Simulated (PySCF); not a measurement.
Gas-phase reaction: AlCl2NH2 + H ⇌ AlHCl2 + NH2

Energies from PySCF (xtb for GFN2), thermal terms from the rigid-rotor harmonic-oscillator model, ideal gas at 1 bar. † marks an energy on the PBE0/def2-TZVP geometry and frequencies; other levels use their own. Open shells (unrestricted): H (multiplicity 2), NH2 (multiplicity 2); the rest are closed-shell singlets. GFN2 has no spin-polarisation term. AlCl2NH2, AlHCl2: computed as isolated molecules; such fragments, hydroxides, amides, oligomers or adducts are transient or little studied in the gas. The harmonic model lacks anharmonicity and excited electronic states, which grow with temperature; levels with a mode under 35 cm⁻¹ are left out.

```
level               ΔE electronic, kJ  ΔH°(298 K), kJ  ΔS°(298 K), J/K  ΔG°(2000 K), kJ
------------------  -----------------  --------------  ---------------  ---------------
GFN2-xTB                           79              80               41               29
M06-2X/def2-TZVP†                 116             115               46               54
PBE/def2-SVP                      107             106               45               48
PBE0/def2-TZVP                     97              96               46               36
r2SCAN/def2-TZVP†                  92              91               46               30
ωB97X-V/def2-TZVP†                 98              97               46               36
```
ΔH° is lowest at GFN2-xTB and highest at M06-2X/def2-TZVP†. No reference value is set beside these.
